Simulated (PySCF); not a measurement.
Gas-phase reaction: 6 SiH2 + O2 = 2 Si2H6 + 2 SiO

Energies from PySCF, thermal terms from the rigid-rotor harmonic-oscillator model, ideal gas at 1 bar. † marks an energy on the PBE0/def2-TZVP geometry and frequencies; other levels use their own. CCSD(T) freezes the core. 6-31G* has spherical d functions here. Open shells (unrestricted): O2 (multiplicity 3); the rest are closed-shell singlets. B3LYP is the form with VWN-RPA correlation. CCSD(T) isn't extrapolated to the basis-set limit; its ΔH°(298 K) is -1526.0 kJ in def2-SVP and -1612.5 kJ in def2-TZVPP. The harmonic model lacks anharmonicity and excited electronic states, which grow with temperature; levels with a mode under 35 cm⁻¹ are left out. Internal rotation in Si2H6 is treated as a harmonic vibration of one conformer, which makes the entropy rough. Warning, large T1 diagnostic: SiO (CCSD(T)/def2-SVP†).

```tsv
level	ΔE electronic, kJ	ΔH°(298 K), kJ	ΔS°(298 K), J/K	ΔG°(800 K), kJ
B3LYP/6-31G*	-1593	-1534	-480	-1151
CCSD(T)/def2-SVP†	-1584	-1526	-479	-1145
HF/6-31G*	-1447	-1386	-484	-998
M06-2X/def2-TZVP†	-1666	-1609	-479	-1227
PBE0/def2-SVP†	-1624	-1566	-479	-1185
r2SCAN/def2-TZVP†	-1746	-1688	-479	-1307
ωB97M-V/def2-TZVP†	-1665	-1607	-479	-1226
ωB97X-V/def2-TZVP†	-1694	-1637	-479	-1255
```
ΔH° is lowest at r2SCAN/def2-TZVP† and highest at HF/6-31G*. No reference value is set beside these.
